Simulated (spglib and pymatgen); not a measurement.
**VZn₂P₂O₉: one structure**

A powder of VZn2P2O9 is tetragonal.

Simulated powder pattern, Cu Kα, λ = 1.54184 Å (kinematic, ideal powder, no thermal factors, no anomalous dispersion; the 18 strongest lines at most, above 1 %, up to 2θ = 90°):

| 2θ (°) | I/Imax (%) |
|---|---|
| 19.26 | 100 |
| 23.80 | 93 |
| 24.03 | 95 |
| 27.90 | 29 |
| 31.27 | 67 |
| 34.13 | 15 |
| 36.73 | 34 |
| 37.14 | 28 |
| 39.87 | 22 |
| 41.66 | 33 |
| 42.35 | 17 |
| 44.64 | 39 |
| 51.52 | 19 |
| 54.72 | 15 |
| 57.06 | 20 |
| 57.65 | 18 |
| 63.25 | 16 |
| 63.36 | 15 |

Q: Index the lines and give the lattice centring and cell parameters.

A: Centring I, a = b = 9.045 Å, c = 9.218 Å, α = β = γ = 90.00°. Lines: 19.26° (002), 23.80° (112), 24.03° (211), 27.90° (220), 31.27° (310), 34.13° (222), 36.73° (213), 37.14° (321), 39.87° (400), 41.66° (114), 42.35° (411), 44.64° (402), 51.52° (510), 54.72° (215), 57.06° (404), 57.65° (440), 63.25° (532), 63.36° (611). The structure behind the pattern has space group I4cm (No. 108); the lines alone need not fix it.

Structure: Materials Project mp-556898, relaxed with DFT. Worked out with spglib and pymatgen to 0.01 Å.
